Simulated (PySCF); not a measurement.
Gas-phase reaction: 2 AlCl + H + O = AlCl2OH + Al

Computed with PySCF and rigid-rotor harmonic-oscillator thermochemistry at 1 bar. † marks an energy on the PBE0/def2-TZVP geometry and frequencies; other levels use their own. MP2 freezes the core. 6-31G* has spherical d functions here. Open shells (unrestricted): H (multiplicity 2), O (multiplicity 3), Al (multiplicity 2); the rest are closed-shell singlets. Spin-orbit splitting is ignored; it lowers the true energy and changes the entropy of O, Al. B3LYP is the form with VWN-RPA correlation. AlCl2OH: computed as isolated molecules; such fragments, hydroxides, amides, oligomers or adducts are transient or little studied in the gas. MP2 isn't extrapolated to the basis-set limit.

| level | ΔH°(298 K), kJ |
|---|---|
| B3LYP/6-31G* | ? |
| B3LYP/def2-TZVP† | ? |
| HF/6-31G* | ? |
| MP2/def2-TZVPP† | -773 |
| PBE/def2-TZVP† | -744 |
| PBE0/def2-QZVP† | -738 |
| PBE0/def2-SVP† | ? |
| r2SCAN/def2-TZVP† | -766 |
| LDA/def2-TZVP† | -864 |
| ωB97X-V/def2-TZVP† | -747 |

Question: Some entries are withheld; supply them.

Answer: 
- B3LYP/6-31G*, ΔH°(298 K), kJ: -690
- B3LYP/def2-TZVP†, ΔH°(298 K), kJ: -722
- HF/6-31G*, ΔH°(298 K), kJ: -473
- PBE0/def2-SVP†, ΔH°(298 K), kJ: -723
